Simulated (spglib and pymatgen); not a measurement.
```
CELL_PARAMETERS angstrom
      5.27397     0.00000     0.00000
      0.00000     6.82775     0.00000
     -0.06904     0.00000     9.13925
ATOMIC_POSITIONS crystal
  Na 0.76750 0.49770 0.77910
  Na 0.23250 0.50230 0.22090
  Na 0.23250 0.99770 0.22090
  Na 0.76750 0.00230 0.77910
  In 0.22650 0.75000 0.64040
  In 0.77350 0.25000 0.35960
  P  0.28750 0.25000 0.57860
  P  0.71250 0.75000 0.42140
  C  0.26900 0.75000 0.93030
  C  0.73100 0.25000 0.06970
  O  0.70270 0.25000 0.93330
  O  0.29730 0.75000 0.06670
  O  0.04660 0.75000 0.86440
  O  0.95340 0.25000 0.13560
  O  0.46680 0.75000 0.83980
  O  0.53320 0.25000 0.16020
  O  0.19810 0.06710 0.66310
  O  0.80190 0.93290 0.33690
  O  0.80190 0.56710 0.33690
  O  0.19810 0.43290 0.66310
  O  0.82100 0.75000 0.58130
  O  0.17900 0.25000 0.41870
  O  0.58600 0.25000 0.56770
  O  0.41400 0.75000 0.43230
```

Question: Give the reciprocal lattice vectors (with 2π) and the volume of the Brillouin zone.

Answer: rows in 1/Å:
```
1.1914  0.0000  0.0090
0.0000  0.9202  0.0000
0.0000  0.0000  0.6875
```

Zone volume 0.7537 Å⁻³.

Question: How many irreducible k-points remain of a Γ-centred 6×5×4 mesh, with time reversal?

Answer: 42 of 120.

Structure: Materials Project mp-767521, relaxed with DFT. (spglib and pymatgen; tolerance 0.01 Å.)
